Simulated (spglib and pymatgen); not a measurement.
## LiCrP2O7 in C2

```cif
data_Cr2Li2O14P4
_chemical_formula_sum 'Li2 Cr2 P4 O14'
_space_group_name_H-M_alt 'C2'
_space_group_IT_number 5
_space_group_name_Hall 'C 2y'
_cell_length_a 6.54119
_cell_length_b 8.14131
_cell_length_c 4.50385
_cell_angle_alpha 90.000
_cell_angle_beta 103.508
_cell_angle_gamma 90.000
loop_
_space_group_symop_operation_xyz
  'x, y, z'
  '-x, y, -z'
  'x+1/2, y+1/2, z'
  '-x+1/2, y+1/2, -z'
loop_
_atom_site_label
_atom_site_type_symbol
_atom_site_symmetry_multiplicity
_atom_site_Wyckoff_symbol
_atom_site_fract_x
_atom_site_fract_y
_atom_site_fract_z
_atom_site_occupancy
Li1 Li 2 a 0.00000 0.74938 0.00000 1
Cr1 Cr 2 a 0.00000 0.12137 0.00000 1
P1 P 4 c 0.20785 0.46063 0.40962 1
O1 O 4 c 0.16755 0.29412 0.25703 1
O2 O 4 c 0.12738 0.94367 0.28469 1
O3 O 4 c 0.25149 0.59802 0.19665 1
O4 O 2 b 0.50000 0.03123 0.50000 1
```

### Question
How many optical modes are there at Γ, of which symmetry, and which show in IR and Raman spectra?

### Answer
Point group 2, 11 atoms in the primitive cell, 33 modes. Γ = 15A + 18B. Acoustic: A + 2B. IR active: 14A + 16B. Raman active: 14A + 16B. Silent: none. (Labels as in phonopy's character tables, standard setting.)

Structure: Materials Project mp-27035, relaxed with DFT. (spglib and pymatgen; tolerance 0.01 Å.)
